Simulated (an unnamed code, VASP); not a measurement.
## Sc2NOF (Sc2NOF MXene monolayer) in two plane-wave programs

Wanted: the spread between two codes on one cell, functional and k mesh. Of the first pair: The structure shown is the start of the unnamed-code relaxation below; VASP solves that cell, so the two are compared at the walk's first step.

Program: the unnamed code. Level of theory: plane waves, with VASP 6.6.1 beside it; PBE with D3(BJ). Results are calculated unless marked as measured.

### Step 1. The structure

The cell holds 5 atoms: 1 F, 2 Sc, 1 N and 1 O. Its edges and angles: a = 3.155 Å, b = 3.155 Å, c = 40.551 Å, α = 90.0°, β = 90.0°, γ = 120.0°. Vacuum lies along c.

### Step 2. The unnamed code: relaxation, PBE with D3(BJ)

The unnamed code runs on its default PAW (the set named soft_2) files.

The two programs are compared at the cell with which this relaxation starts, whose forces are those of its first step.

The input, input.yaml:

```yaml
crystal:
  lattice:
    - [3.15458, 0.0, 0.0]
    - [-1.57729, 2.7319464183, 0.0]
    - [0.0, 0.0, 40.5509642317]
  atoms:
    - { symbol: F, position: [0.3333333333, 0.6666666667, 0.4414198365] }
    - { symbol: Sc, position: [0.6666666667, 0.3333333333, 0.4671999046] }
    - { symbol: "N", position: [0.0, 0.0, 0.4978949386] }
    - { symbol: Sc, position: [0.3333333333, 0.6666666667, 0.5285899725] }
    - { symbol: O, position: [0.6666666667, 0.3333333333, 0.5585801635] }
  periodic: [true, true, false]
kpoints:
  mp_grid: { grid: [12, 12, 1] }
hamiltonian:
  xc: pbe
  dispersion: d3bj
scf:
  occupations: { method: fermi_dirac, width: 0.05 }
  convergence: { dr2_threshold: 1.0e-09 }
relax:
  f_tol: 0.004
  max_steps: 90
  cell: {}
output:
  write_potential: true
  write_density: true
  volumetric_format: npy
```

On the command line:

```
dft run input.yaml --threads 2 --pin off --max-ram 3072MiB --backend cpu --events-out ev --progress --plain --runs-dir out
```

Numbers of over 12 decimals in the logs are rounded to 6 here.

What it wrote:

```text
Warning: relax.cell: scf.convergence.dr2_threshold = 1e-9 eV is looser than the 2.29788973243e-10 eV advised for a relaxation that steers and ends on the stress (1e-10 eV for each atom of the cell: 5, times the square of relax.cell.stress_2d_tol = 0.05 N/m over 14.8 Å (the atoms' height at the walk's start and 5 Å past either face), 3.390e-2 GPa, over a crystal's default 0.05). What an SCF threshold leaves in a stress goes as its square root, and in the free energy as the threshold itself, and one threshold admits the most on a small cell: [figures from the program's tests cut] Set scf.convergence.dr2_threshold to 2.29788973243e-10 eV or tighter. [rest of the remark cut]
Engine: dft, aarch64-unknown-linux-gnu
Pseudopotentials: kind: paw
Pseudopotential: F, paw, valence charge 7, recommended cutoff 420 eV (normal), F.paw
Pseudopotential: Sc, paw, valence charge 11, recommended cutoff 420 eV (normal), Sc.paw
Pseudopotential: N, paw, valence charge 5, recommended cutoff 420 eV (normal), N.paw
Pseudopotential: O, paw, valence charge 6, recommended cutoff 420 eV (normal), O.paw
Functional definition: PBE
  parameter kappa = 0.804
  parameter beta = 0.066725
  exchange = pbe_x(kappa = kappa, mu = beta*pi^2/3)
  correlation = pbe_c(beta = beta)
Crystal: 5 atoms, lattice volume = 349.474 Å³
Basis set: ecut = 420 eV, 6771 PW (Γ), exchange–correlation on 48×48×576 points (8 copies of the dense FFT grid, shifted against one another)
Bands: 25, of which v1, the nominal top of the filled ones, is band 20 counted from 1 (19 counted from 0)
Symmetry: 6 space group operations
Space group: P3m1 (ITA 156), of the structure as read, at distance tolerance 7.0e-5 Å
k-points: 19 of 144 (time reversal used)
Non-local potential: F, projectors of the file, l = 0: 2, l = 1: 2, l = 2: 1
Non-local potential: Sc, projectors of the file, l = 0: 3, l = 1: 2, l = 2: 3, l = 3: 1
Non-local potential: N, projectors of the file, l = 0: 2, l = 1: 2, l = 2: 1
Non-local potential: O, projectors of the file, l = 0: 2, l = 1: 2, l = 2: 1
PAW form: soft (Blöchl's): semilocal exchange-correlation on the pseudo side does not see the compensation charge
PAW one-centre angular grid: F, 110 points (default); XC on 64 Gauss nodes
PAW one-centre angular grid: Sc, 590 points (default); XC on 64 Gauss nodes
PAW one-centre angular grid: N, 110 points (default); XC on 64 Gauss nodes
PAW one-centre angular grid: O, 110 points (default); XC on 64 Gauss nodes
Initial density: superposition of atomic densities (neutral atoms: chi_scale 0, normalization atom), corrected by the library's trained network
Initial wavefunctions: pseudopotential atomic-orbital guess
Functional: x = pbe(κ = 0.804, μ = 0.219515), c = pbe(β = 0.066725)
SCF iter   1: F=—  HF=-6039.717939 eV  |F-HF|=—  |Δ(HF+E_count)|=         —  Δρ=4.68e-3  dr2=4.28e-1  ethr=1.77e-3  ⟨swp⟩=10.8  Hψ=3293  notcnv=0
preconditioner: auto → Resta (q_TF=auto, 1.901 Å⁻¹)  ε∞=2.1  [insulator: Δε(μ)=0.957 eV  Ē_g=8.841 eV  σ=0.050 eV  W_gap=1.00  n_scr=24 (ndim 8)  ℏωp=9.3 eV  f_vac=0.811  D(μ)=0.00/eV (n_scr^D=0)  ε∞_Penn≈2.1  vacuum switching on, ρ_ref=5.7e-3 e/Å³]
SCF iter   2: F=—  HF=-6040.068581 eV  |F-HF|=—  |Δ(HF+E_count)|=   3.51e-1  Δρ=3.01e-2  dr2=1.84e1  ethr=1.07e-3  ⟨swp⟩=3.5  Hψ=971  notcnv=0  defer=6  recentre
preconditioner: auto → LDOS  [insulator: Δε(μ)=0.139 eV  Ē_g=8.257 eV  σ=0.050 eV  W_gap=0.60  n_scr=24 (ndim 8)  ℏωp=9.3 eV  f_vac=0.811  D(μ)=3.26/eV (n_scr^D=16)  ε∞_Penn≈2.3  β→1.0]
SCF iter   3: F=—  HF=-6039.705251 eV  |F-HF|=—  |Δ(HF+E_count)|=   3.63e-1  Δρ=3.78e-3  dr2=3.19e-1  ethr=1.07e-3  ⟨swp⟩=2.8  Hψ=951  notcnv=0
SCF iter   4: F=—  HF=-6039.684975 eV  |F-HF|=—  |Δ(HF+E_count)|=   2.03e-2  Δρ=2.74e-3  dr2=9.61e-2  ethr=7.97e-4  ⟨swp⟩=1.6  Hψ=656  notcnv=0  defer=3
SCF iter   5: F=—  HF=-6039.672726 eV  |F-HF|=—  |Δ(HF+E_count)|=   1.22e-2  Δρ=1.23e-3  dr2=5.46e-3  ethr=2.40e-4  ⟨swp⟩=3.7  Hψ=873  notcnv=0  defer=5
SCF iter   6: F=—  HF=-6039.674508 eV  |F-HF|=—  |Δ(HF+E_count)|=   1.78e-3  Δρ=1.27e-3  dr2=4.06e-2  ethr=1.36e-5  ⟨swp⟩=4.2  Hψ=1273  notcnv=0  defer=1
SCF iter   7: F=—  HF=-6039.672444 eV  |F-HF|=—  |Δ(HF+E_count)|=   2.06e-3  Δρ=3.79e-4  dr2=3.65e-3  ethr=1.36e-5  ⟨swp⟩=3.2  Hψ=764  notcnv=0  defer=1
SCF iter   8: F=—  HF=-6039.672272 eV  |F-HF|=—  |Δ(HF+E_count)|=   1.73e-4  Δρ=1.00e-4  dr2=2.35e-4  ethr=9.13e-6  ⟨swp⟩=1.9  Hψ=569  notcnv=0  defer=1
[...]
SCF 10 converged in 8 iterations: F = -6041.459555 eV  dr2 = 3.17e-10
relax step  10: F+E_penalty+E_count = -6041.45955501 eV  Δ(F+E_penalty+E_count) = +2.467e-4 eV  max|allowed force component| = 5.551e-3 eV/Å  Δτ_max = 0.0018 Å  P = +0.012 N/m  Ω = 364.115 Å³  energy of the carried Pulay correction = -3.726e-4 eV  fix = [c, alpha, beta]  reactions: c +0.000 N/m  (8 SCF iters, accepted)
[...]
relax step  11: F+E_penalty+E_count = -6041.45953080 eV  Δ(F+E_penalty+E_count) = +2.420e-5 eV  max|allowed force component| = 7.394e-4 eV/Å  Δτ_max = 0.0005 Å  P = +0.001 N/m  Ω = 364.159 Å³  energy of the carried Pulay correction = -3.984e-4 eV  fix = [c, alpha, beta]  reactions: c +0.000 N/m  (6 SCF iters, accepted)
[...]
relax step  12: F+E_penalty+E_count = -6041.45991452 eV  Δ(F+E_penalty+E_count) = -3.837e-4 eV  max|allowed force component| = 7.436e-4 eV/Å  Δτ_max = 0.0000 Å  P = +0.005 N/m  Ω = 364.159 Å³  fix = [c, alpha, beta]  reactions: c +0.000 N/m  stress off target by 5.21e-3 N/m on what of the cell is left free  SCF on the basis re-selected at this cell (its energy is not comparable with the rows above)  (4 SCF iters)
basis re-selected at this cell: Δ(F+E_penalty+E_count) = -3.837e-4 eV, ΔP = +0.004 N/m vs the last step (what re-selecting the basis moved, of the pressure what is left beyond the Pulay correction that the steps carried, after the strain that the cell walked since its last selection, with what the two solves' SCF thresholds leave and, on support functions, any second-order correction that the steps lacked; it is no m [...]
WARN: The output density's exchange-correlation potential varies sharply where the density is thin. Do not read a vacuum level from v_tot or v_xc, or from such a field of the output density. On a cell that repeats whose density bears no net charge and no dipole along the vacuum's axis use v_es (v_loc + v_h of the components); under efield.dipole_correction with no amplitude use v_es + v_field, which holds any externa [...]
SCF converged after 4 iterations
Free energy (F): -6041.459915 eV
Harris-Foulkes:  -6041.459913 eV  (|F-HF|=1.12e-6)
Internal energy: -6041.459915 eV  (E = F + TS)
E sigma→0 (E₀):  -6041.459915 eV
Fermi energy:    -5.287254 eV
--- Per-component energies (eV) ---
  E_band       = -922.606479
  E_kinetic    = 1040.916168
  E_local      = -134609.076687  (includes V_loc(G=0)·N_el)
  E_nonlocal   = 325.625048
  E_hartree    = 66603.320063
  E_xc         = -427.030192
  E_vxc        = -537.320268  (∫ρ·V_xc dr)
  E_paw        = -2394.569405  (= ΣΔE_a)
  E_vpaw       = -349.396722  (= ΣTr[D̂ρ^β])
  E_aug_tail   = 0.004640  (compensation charges beyond the density's cutoff)
  E_ewald      = 63420.266812
  E_disp       = -0.916361  (pairwise vdW)
  E_smearing   = -0.000000  (= −TS)
  E_closure    = -0.000000  (closes the sum)
  Σ components = -6041.459915   (vs F -6041.459915, Δ=0.00e0)
--- Forces (eV/Å), atoms counted from 1 ---
  atom   1  F      0.00000000     0.00000000    -0.00031735
  atom   2  Sc    -0.00000000    -0.00000000    -0.00051621
  atom   3  N      0.00000000     0.00000000     0.00074402
  atom   4  Sc     0.00000000    -0.00000000    -0.00003821
  atom   5  O      0.00000000     0.00000000     0.00013001
  max |Σ_I F_I| component: 2.27e-6 eV/Å
--- 2D stress c σ (N/m, compression-positive) ---
        0.005205       0.000000      -0.000000
        0.000000       0.005205      -0.000000
       -0.000000      -0.000000       0.000000
  P = ½ c Tr σ = 0.0052 N/m
--- Band table (eV; the first three rows and the last of 19) ---
  k-point 0: bands = [... 16 lower, -9.1429, -7.5421, -7.1217, -7.1217, -2.8544, -2.8544, -2.4903, -1.5169, ... 1 higher]
  k-point 1: bands = [... 16 lower, -9.0903, -7.5754, -7.1936, -7.1649, -2.9647, -2.7811, -2.3838, -1.7455, ... 1 higher]
  k-point 2: bands = [... 16 lower, -8.9467, -7.8423, -7.2695, -7.1830, -3.1399, -2.5772, -2.3998, -1.7771, ... 1 higher]
  k-point 18: bands = [... 16 lower, -8.9163, -8.1500, -7.9900, -7.2032, -2.6857, -2.5948, -2.3414, -1.5250, ... 1 higher]
--- Relaxed structure (10 steps of the walk, 10 accepted, 2 SCFs on fresh bases) ---
  F+E_penalty+E_count = -6041.45991452 eV   max|allowed force component| = 7.436e-4 eV/Å   (the final SCF, on the basis selected at the relaxed cell)
  cell:  # Å, volume = 364.1594 Å³
    - [3.220178, 0.0, 0]
    - [-1.610089, 2.788756, 0]
    - [0, 0, 40.5509642317]
  atoms:
    - { symbol: F, position: [0.333333, 0.666667, 0.440614] }
    - { symbol: Sc, position: [0.666667, 0.333333, 0.469838] }
    - { symbol: N, position: [-2.200934034992157e-18, 0, 0.495582] }
    - { symbol: Sc, position: [0.333333, 0.666667, 0.534747] }
    - { symbol: O, position: [0.666667, 0.333333, 0.552903] }
```

Run time: 1.7 min. Hardware: 2 threads of Arm Neoverse V2, shared host; peak memory 0.65 GiB.

Reading the cycles: dr2 is the Hartree energy of the density residual (eV), the measure of convergence; HF is the Harris–Foulkes estimate of the energy, which meets the free energy F at convergence.

### Step 3. VASP: single point, PBE with D3(BJ), start cell, pair 1

The same cell, functional, mesh and smearing now go to VASP, with its own data sets.

Lines of VASP's logs that name or quote its potential files are left out.

The input, INCAR:

```
SYSTEM = Sc2NOF
PREC = Accurate
ENCUT = 520
EDIFF = 1E-06
NELM = 120
ISMEAR = -1
SIGMA = 0.05
LREAL = .FALSE.
ALGO = Normal
GGA = PE
IVDW = 12
NBANDS = 26
LASPH = .TRUE.
LORBIT = 11
LWAVE = .FALSE.
LCHARG = .FALSE.
ISIF = 2
LDIPOL = .TRUE.
IDIPOL = 3
DIPOL = 0.5 0.5 0.499
LVHAR = .TRUE.
GGA_COMPAT = .FALSE.
EFERMI = MIDGAP
NELMDL = -8
KPAR = 2
```

The input, POSCAR:

```
Sc2NOF
1.0
    3.1545800000      0.0000000000      0.0000000000
   -1.5772900000      2.7319460000      0.0000000000
    0.0000000000      0.0000000000     40.5509640000
F Sc N O
1 2 1 1
Direct
    0.3333334553      0.6666669107      0.4414198390
    0.6666667886      0.3333335774      0.4671999166
    0.3333334553      0.6666669107      0.5285899738
    0.0000001220      0.0000002440      0.4978949452
    0.6666667886      0.3333335774      0.5585801610
```

The input, KPOINTS:

```
Automatic mesh
0
Gamma
12 12 1
0 0 0
```

Potentials, in the order of the species: F, Sc_sv, N and O (PBE family, release 64).

On the command line:

```
mpirun -np 2 vasp_std
```

What it wrote:

```text
[banner, memory and clock lines left out]
running    2 mpi-ranks, on    1 nodes
 distrk:  each k-point on    1 cores,    2 groups
 distr:  one band on    1 cores,    1 groups

 POSCAR found type information on POSCAR F ScN O
 POSCAR found :  4 types and       5 ions
 LDA part: xc-table for (Slater+PW92), standard interpolation
 POSCAR, INCAR and KPOINTS ok, starting setup
 FFT: planning ... GRIDC
 FFT: planning ... GRID_SOFT
 FFT: planning ... GRID
 WAVECAR not read
 entering main loop
       N       E                     dE             d eps       ncg     rms          rms(c)
DAV:   1     0.646578841623E+03    0.64658E+03   -0.17600E+04  1252   0.120E+03
DAV:   2     0.894494776478E+02   -0.55713E+03   -0.54414E+03  1244   0.465E+02
DAV:   3    -0.406022583435E+02   -0.13005E+03   -0.12324E+03  1656   0.204E+02
DAV:   4    -0.508675405950E+02   -0.10265E+02   -0.10234E+02  1486   0.609E+01
DAV:   5    -0.512203675358E+02   -0.35283E+00   -0.35246E+00  1640   0.123E+01
DAV:   6    -0.512232900943E+02   -0.29226E-02   -0.29217E-02  1592   0.142E+00
DAV:   7    -0.512233626817E+02   -0.72587E-04   -0.72581E-04  1640   0.198E-01
DAV:   8    -0.512233638445E+02   -0.11628E-05   -0.11627E-05  1592   0.302E-02    0.216E+01
DAV:   9    -0.418465152859E+02    0.93768E+01   -0.90727E+01  1568   0.705E+01    0.146E+01
DAV:  10    -0.421832248021E+02   -0.33671E+00   -0.74619E+01  1688   0.462E+01    0.876E+00
DAV:  11    -0.404240976959E+02    0.17591E+01   -0.54014E+00  1816   0.220E+01    0.416E+00
DAV:  12    -0.414568871107E+02   -0.10328E+01   -0.17803E+01  1712   0.176E+01    0.131E+01
DAV:  13    -0.402028963168E+02    0.12540E+01   -0.17027E+01  1676   0.146E+01    0.233E+00
DAV:  14    -0.402725268313E+02   -0.69631E-01   -0.23293E+00  1544   0.622E+00    0.176E+00
[...]
DAV:  26    -0.401487746724E+02   -0.43378E-04   -0.56949E-06  1208   0.121E-02    0.459E-03
DAV:  27    -0.401488011755E+02   -0.26503E-04   -0.74404E-06  1232   0.188E-02    0.190E-03
DAV:  28    -0.401488084945E+02   -0.73190E-05   -0.92644E-07  1046   0.702E-03    0.294E-03
DAV:  29    -0.401488127097E+02   -0.42152E-05   -0.84411E-07  1000   0.644E-03    0.115E-03
DAV:  30    -0.401488188325E+02   -0.61228E-05   -0.13211E-06   974   0.583E-03    0.138E-03
DAV:  31    -0.401488233961E+02   -0.45636E-05   -0.37237E-07   924   0.389E-03    0.773E-04
DAV:  32    -0.401488249271E+02   -0.15309E-05   -0.14657E-07  1000   0.260E-03    0.422E-04
DAV:  33    -0.401488255841E+02   -0.65707E-06   -0.39875E-08   882   0.181E-03
   1 F= -.41107856E+02 E0= -.41107711E+02  d E =-.289369E-03
```

Hardware: 2 MPI ranks of Intel Xeon 6975P-C (Granite Rapids), shared host.

[end of part 1 of 2]

[Lines on the potential files, build, host, timing and source positions are cut from VASP's logs without a mark.]

[Logs are printed without paths, hosts, clocks, repeated set-up lines and the standing remarks that a program may print on its own settings, such as how far it seeks lower states.]

[Hosts, paths, dates, database ids (printed as entryN), source tags and the programs' standing remarks are cut or masked in the printed files.]

[VASP runs that did not converge can be left out without a line of their own.]
